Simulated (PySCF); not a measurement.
Gas-phase reaction: 4 BF₂OH + B ⇌ 3 BF₂ + 2 BOF + 2 H₂O

Method: PySCF energies (xtb for GFN2) plus ideal-gas RRHO corrections (1 bar). † marks an energy on the PBE0/def2-TZVP geometry and frequencies; other levels use their own. CCSD(T) freezes the core. 6-31G* has spherical d functions here. Open shells (unrestricted): B (multiplicity 2), BF₂ (multiplicity 2); the rest are closed-shell singlets. GFN2 has no spin-polarisation term. Spin-orbit splitting is ignored; it lowers the true energy and changes the entropy of B. B3LYP is the form with VWN-RPA correlation. BF₂OH: computed as isolated molecules; such fragments, hydroxides, amides, oligomers or adducts are transient or little studied in the gas. CCSD(T) isn't extrapolated to the basis-set limit.

| level | ΔH°(298 K), kJ |
|---|---|
| B3LYP/6-31G* | (withheld) |
| CCSD(T)/def2-SVP† | 709 |
| GFN2-xTB | (withheld) |
| PBE/def2-SVP | 650 |
| PBE0/def2-SVP† | 707 |
| r2SCAN/def2-TZVP† | (withheld) |
| LDA/def2-TZVP† | 699 |
| ωB97M-V/def2-TZVP† | (withheld) |

Question: What belongs in the gaps?

Answer: 
- B3LYP/6-31G*, ΔH°(298 K), kJ: 676
- GFN2-xTB, ΔH°(298 K), kJ: 387
- r2SCAN/def2-TZVP†, ΔH°(298 K), kJ: 623
- ωB97M-V/def2-TZVP†, ΔH°(298 K), kJ: 690
